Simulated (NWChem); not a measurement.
System: CH$_{4}$Cl$_{2}$OSi; SMILES [SiH](Cl)(Cl)CO

```xyz
9

O     -0.8771     2.4504     0.1169
C     -1.2047     1.1793    -0.4358
Si    -0.0875    -0.0738     0.4331
Cl    -0.7035    -1.9702    -0.1490
Cl     1.8826     0.2204    -0.1218
H     -1.3591     3.1353    -0.3713
H     -1.0334     1.1301    -1.5226
H     -2.2569     0.9009    -0.2577
H     -0.1615     0.0021     1.9048
```
Atoms are numbered in this order, from 1.

All runs: NWChem. Coordinates come from a B3LYP/6-31G* (spherical d) optimisation. B3LYP is NWChem's, with the RPA form of VWN correlation. Level: B3LYP/def2-SVP with SMD (1 M gas to 1 M solution), gas-phase geometry. Reactions with the solvent are ignored.

For solvent ethanol:

```yaml
solvation free energy (kcal/mol): -7.7
cavity-dispersion-structure term (kcal/mol): -1.2
dipole in solution (D): 3.41
```

### Question
How do the values read with solvent chlorobenzene instead?

### Answer
The solvation free energy (kcal/mol) comes out as -5.6 and the cavity-dispersion-structure term (kcal/mol) is -2.3. The dipole in solution (D) is 3.18.
